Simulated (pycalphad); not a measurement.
# Phase fractions of Ti-1.548Fe (wt.%)

All values are pycalphad results on the COST 507 light-alloy database (1999) (1 atm), not direct measurements. The data set is of 1999 and partly superseded. Phase fractions are per mole of atoms. Kinetics are ignored, which matters at the lower temperatures.

```csv
T (K),LIQUID,BCC_A2,HCP_A3,FETI
1950,1.000,-,-,-
1850,-,___,-,-
1100,-,0.610,0.390,-
1000,-,___,___,-
900,-,0.124,0.876,-
800,-,-,0.974,0.026
700,-,-,0.974,0.026
600,-,-,0.973,0.027
500,-,-,0.973,0.027
```

Some entries are withheld; supply them.


- 1850, BCC_A2: 1.000
- 1000, BCC_A2: 0.205
- 1000, HCP_A3: 0.795

Database names, with the compositions (at.%) that they take in these runs: FETI: Ti 50 Fe 50. BCC_A2 is bcc; HCP_A3 is hcp.
